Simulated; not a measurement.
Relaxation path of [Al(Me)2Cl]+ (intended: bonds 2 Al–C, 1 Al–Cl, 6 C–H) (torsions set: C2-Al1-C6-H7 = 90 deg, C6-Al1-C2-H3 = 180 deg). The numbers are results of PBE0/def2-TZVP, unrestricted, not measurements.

```xyz
10

Al    -0.3712     0.4219    -0.3828
C      1.4825    -0.0242    -0.9716
H      1.7400     0.4798    -1.9067
H      1.6071    -1.0955    -1.1567
H      2.2363     0.2531    -0.2287
C     -1.1773    -0.3203     1.2848
H     -0.9858     0.3185     2.1525
H     -0.7819    -1.3091     1.5360
H     -2.2633    -0.4105     1.2020
Cl    -1.4867     1.6862    -1.5285
```
Charge +1, spin multiplicity 2.

Energy above the end point at the optimiser's evaluations (trial steps that it rejected included):

```
evaluation | kcal/mol
        1 | ############################## 10.21
        3 | # 0.41
        5 | # 0.21
        7 | # 0.21
        8 | # 0.19
       10 | # 0.18
       12 |  0.14
       14 |  0.09
       16 |  0.05
       18 |  0.06
       19 |  0.04
       21 |  0.04
       23 |  0.03
       25 |  0.02
       27 |  0.01
       29 |  0.00
       30 |  0.00
       32 |  0.00
       34 |  0.00
       36 |  0.00
```

Distances along the way (Å):

```tsv
evaluation	Al1–C6	Al1–C2	C6–H8
1	2.00	2.00	1.09
8	2.04	2.03	1.09
15	2.16	1.94	1.08
22	2.14	1.96	1.09
29	2.13	1.96	1.09
36	2.14	1.96	1.08
```

Outcome: the intended bonds are there; minimum (Cs). <S²> = 0.76.
